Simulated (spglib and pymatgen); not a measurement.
An unreduced description of a crystal follows.

```
CELL_PARAMETERS angstrom
     -1.52621    10.08828    -2.12441
     -6.01925     7.33215     4.31555
      0.65103    -5.35811     8.91530
ATOMIC_POSITIONS crystal
  Er 0.16254 0.01327 0.73807
  Er 0.39716 0.68763 0.39705
  Er 0.89716 0.85429 0.56372
  Er 0.88947 0.77096 0.22269
  Er 0.88947 0.52865 0.98038
  Er 0.39716 0.35429 0.06372
  Er 0.90485 0.27096 0.23807
  Er 0.90485 0.51327 0.48038
  Er 0.63178 0.02865 0.72269
  Er 0.89716 0.18763 0.89705
  Si 0.25299 0.16513 0.98038
  Si 0.35882 0.66513 0.08621
  Si 0.54133 0.87679 0.48038
  Si 0.43550 0.37679 0.37455
  Si 0.54133 0.27096 0.87455
  Si 0.25299 0.77096 0.58621
```

Reduce this cell to its standard setting and name the space group.

Hexagonal, point group 6/mmm, Pearson symbol hP16; the primitive cell holds 16 atoms. Sites, in one of the equivalent choices of origin:

Space group P6₃/mcm (No. 193); a = 8.322 Å, b = 8.322 Å, c = 6.274 Å, α = 90.00°, β = 90.00°, γ = 120.00°

| atom | site | symmetry | x | y | z |
|---|---|---|---|---|---|
| Er | 6g | m2m | 0.2423 | 0.2423 | 0.7500 |
| Er | 4d | 3.2 | 0.3333 | 0.6667 | 0.0000 |
| Si | 6g | m2m | 0.3942 | 0.3942 | 0.2500 |

Structure: Materials Project mp-31167, relaxed with DFT. Analysis: spglib and pymatgen, 0.01 Å.
